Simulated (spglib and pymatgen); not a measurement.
## SrLaMnNbO6: one structure

The cell below is in an arbitrary setting: basis, origin, orientation and order of atoms are not standard.

```cif
data_La2Mn2Nb2O12Sr2
_chemical_formula_sum 'La2 Mn2 Nb2 O12 Sr2'
_space_group_name_H-M_alt 'P 1'
_space_group_IT_number 1
_cell_length_a 11.55704
_cell_length_b 8.14935
_cell_length_c 10.04255
_cell_angle_alpha 35.759
_cell_angle_beta 150.306
_cell_angle_gamma 134.814
loop_
_space_group_symop_operation_xyz
  'x, y, z'
loop_
_atom_site_label
_atom_site_type_symbol
_atom_site_fract_x
_atom_site_fract_y
_atom_site_fract_z
_atom_site_occupancy
La1 La 0.90276 0.38010 0.61223 1
La2 La 0.40276 0.48210 0.51023 1
Mn1 Mn 0.39236 0.18370 0.04543 1
Mn2 Mn 0.89236 0.17290 0.05623 1
Nb1 Nb 0.39196 0.68010 0.04823 1
Nb2 Nb 0.89196 0.67570 0.05263 1
O1 O 0.31396 0.88250 0.00623 1
O2 O 0.10186 0.81720 0.57033 1
O3 O 0.66986 0.51620 0.52853 1
O4 O 0.07346 0.43700 0.52353 1
O5 O 0.16986 0.91660 0.12813 1
O6 O 0.99326 0.41020 0.17933 1
O7 O 0.57346 0.02020 0.94033 1
O8 O 0.18966 0.35520 0.12113 1
O9 O 0.81396 0.95010 0.93863 1
O10 O 0.49326 0.46540 0.12413 1
O11 O 0.60186 0.43720 0.95033 1
O12 O 0.68966 0.90120 0.57513 1
Sr1 Sr 0.38336 0.88790 0.58203 1
Sr2 Sr 0.88336 0.96830 0.50163 1
```

Problem. Reduce this cell to its standard setting and name the space group.

Solution. Monoclinic, point group m, Pearson symbol mP20; the primitive cell holds 20 atoms. Sites, in one of the equivalent choices of origin:

Space group Pc (No. 7); a = 5.7249 Å, b = 5.8686 Å, c = 9.9561 Å, α = 90.00°, β = 125.06°, γ = 90.00°

```json
[
 {"atom": "Sr", "site": "2a", "symmetry": "1", "x": "0.4932", "y": "0.2098", "z": "0.7511"},
 {"atom": "La", "site": "2a", "symmetry": "1", "x": "0.0156", "y": "0.3010", "z": "0.2541"},
 {"atom": "Mn", "site": "2a", "symmetry": "1", "x": "0.2524", "y": "0.2446", "z": "0.0013"},
 {"atom": "Nb", "site": "2a", "symmetry": "1", "x": "0.7516", "y": "0.2478", "z": "0.5009"},
 {"atom": "O", "site": "2a", "symmetry": "1", "x": "0.4996", "y": "0.5230", "z": "0.4512"},
 {"atom": "O", "site": "2a", "symmetry": "1", "x": "0.9838", "y": "0.0416", "z": "0.0516"},
 {"atom": "O", "site": "2a", "symmetry": "1", "x": "0.4108", "y": "0.0600", "z": "0.4502"},
 {"atom": "O", "site": "2a", "symmetry": "1", "x": "0.0680", "y": "0.5498", "z": "0.0394"},
 {"atom": "O", "site": "2a", "symmetry": "1", "x": "0.9120", "y": "0.7162", "z": "0.2393"},
 {"atom": "O", "site": "2a", "symmetry": "1", "x": "0.6128", "y": "0.2224", "z": "0.2608"}
]
```

Coordinates from mp-1218213 of the Materials Project (computed, not measured). Analysis: spglib and pymatgen, 0.01 Å.
